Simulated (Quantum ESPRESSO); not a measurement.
## Several settings converged on TiB2 (P6mm, 3 atoms in the cell)

```yaml
crystal:
  lattice:
    - [1.50743, -2.61094, 0.00000]
    - [1.50743, 2.61094, 0.00000]
    - [0.00000, 0.00000, 3.21385]
  atoms:
    - { symbol: Ti, position: [0.00000, 0.00000, 0.01556] }
    - { symbol: B, position: [0.33333, 0.66667, 0.50000] }
    - { symbol: B, position: [0.66667, 0.33333, 0.50000] }
```

Base method: PBE, PSlibrary ultrasoft (PBE) pseudopotentials (plane waves; Quantum ESPRESSO).

Base settings: ecutwfc = 60 Ry; ecutrho = 660 Ry; occupations = smearing; smearing = fermi-dirac; degauss = 0.0073499 Ry; potentials = {Ti: Ti.pbe-spn-rrkjus_psl.1.0.0.UPF, B: B.pbe-n-rrkjus_psl.1.0.0.UPF}; K_POINTS = automatic 5 5 4 0 0 0; conv_thr = 1e-10 Ry; mixing_beta = 0.7.

The count of work is k-points × plane waves × bands × iterations; it is no time. Core times come from one kind of shared machine, to one figure; runs under 30 s give none.

**The cutoff for other potential files**

Level: DFT, PBE, plane waves, GBRV 1.5 ultrasoft (PBE) pseudopotentials.

In this ladder: pseudopotentials = {Ti: ti_pbe_v1.4.uspp.F.UPF, B: b_pbe_v1.4.uspp.F.UPF}. Moved along: ecutrho.

The second cell is the first with its lattice scaled by 0.98.

The mesh stays at the base's, so the ladder's end is converged at best in this setting alone.

Only quantities that move along the ladder and can be compared are tabulated.

```tsv
ecutwfc	free energy less the last step's (meV/atom)	energy of the compressed cell less the first (meV/atom)	pressure (GPa)	largest difference of a force vector from the last step's (eV/Å)	count of work / last
22 Ry	266.35	46.33	-22.05	0.156	0.099
28 Ry	38.80	39.99	0.12	0.017	0.13
35 Ry	7.27	40.46	3.99	0.000	0.22
42 Ry	5.70	40.39	4.28	0.000	0.28
50 Ry	4.92	40.34	4.20	0.000	0.33
60 Ry	3.19	40.27	4.15	0.000	0.47
75 Ry	1.22	40.21	4.14	0.000	0.65
100 Ry	0.00	40.18	4.22	0.000	1.0
```

Coarsest ecutwfc that holds the forces within 0.02 eV/Å of the last step, with all finer ones: 28 Ry, at 0.13 of the last step's count of work; the step before is off by 0.16 eV/Å.

Coarsest ecutwfc that holds the free energy within 2 meV/atom: not settled: the last two steps still differ by 1.2 meV/atom, over half the tolerance, so the ladder does not show it.

Coarsest ecutwfc that holds the energy of the compressed cell less the first within 1 meV/atom of the last step, with all finer ones: 28 Ry, at 0.13 of the last step's count of work; the step before is off by 6.2 meV/atom.

At the lowest cutoff the pressure lies 26.3 GPa under the last step's, the usual sign of Pulay stress in an incomplete plane-wave basis.

**The cutoff for other potential files**

Level: DFT, PBE, plane waves, SSSP 1.1.2 precision (PBE) pseudopotentials.

In this ladder: pseudopotentials = {Ti: ti_pbe_v1.4.uspp.F.UPF, B: B_pbe_v1.01.uspp.F.UPF}. Moved along: ecutrho.

The second cell is the first with its lattice scaled by 0.98.

The mesh stays at the base's, so the ladder's end is converged at best in this setting alone.

Only quantities that move along the ladder and can be compared are tabulated.

| ecutwfc | free energy less the last step's (meV/atom) | energy of the compressed cell less the first (meV/atom) | pressure (GPa) | count of work / last |
|---|---|---|---|---|
| 29 Ry | 29.92 | 41.56 | 3.37 | 0.100 |
| 36 Ry | 21.99 | 41.83 | 4.43 | 0.15 |
| 46 Ry | 14.16 | 41.38 | 4.09 | 0.21 |
| 55 Ry | 7.10 | 41.23 | 4.17 | 0.28 |
| 65 Ry | 3.65 | 41.05 | 4.38 | 0.36 |
| 78 Ry | 2.23 | 41.00 | 4.38 | 0.46 |
| 98 Ry | 0.90 | 40.95 | 4.44 | 0.65 |
| 130 Ry | 0.00 | 40.90 | 4.44 | 1.0 |

State of the energy of the compressed cell less the first at the end of the ladder: still drifting one way, by 0.11 meV/atom over the last two steps, so the last step is no safe reference.

Coarsest ecutwfc that holds the free energy within 5 meV/atom of the last step, with all finer ones: 65 Ry, at 0.36 of the last step's count of work; the step before is off by 7.1 meV/atom.

Coarsest ecutwfc that holds the pressure within 0.5 GPa of the last step, with all finer ones: 36 Ry, at 0.15 of the last step's count of work; the step before is off by 1.1 GPa.

The energy difference between the two cells stays within 1 meV/atom of the last step's from 29 Ry on, the total only from 98 Ry on: much of the error is common to both cells and cancels.

At the lowest cutoff the pressure lies 1.1 GPa under the last step's, the usual sign of Pulay stress in an incomplete plane-wave basis.

**The relaxed cell against the cutoff**

On TiB₂ (P6/mmm, 3 atoms in the cell): atoms on their sites.

In this ladder: calculation = vc-relax; tprnfor = default; tstress = default. Moved along: ecutrho.

The mesh stays at the base's, so the ladder's end is converged at best in this setting alone.

Only quantities that move along the ladder and can be compared are tabulated.

```tsv
ecutwfc	relaxed volume (Å³/atom)	relaxation steps	core time / last (rough)
30 Ry	7.844	3	–
36 Ry	8.347	2	–
42 Ry	8.508	3	0.2
51 Ry	8.576	3	0.2
60 Ry	8.586	3	0.4
72 Ry	8.592	3	0.4
90 Ry	8.598	3	0.7
120 Ry	8.598	3	1
```

Coarsest ecutwfc that holds the relaxed volume within 0.009 Å³/atom of the last step, with all finer ones: 72 Ry, at about 0.4 of the last step's time; the step before is off by 0.012 Å³/atom.

At the lowest cutoff the cell relaxes to a volume 8.8 % smaller than at the highest.

On the base run: the starting cell has typed, rounded lattice constants, without a prior relaxation at this level. Its lattice was rescaled by up to half a per cent. One atom was moved a little off its site on purpose. Spin polarisation is off. Without a gap this mesh is coarse (it stands for a supercell whose shortest vector is 13 Å).
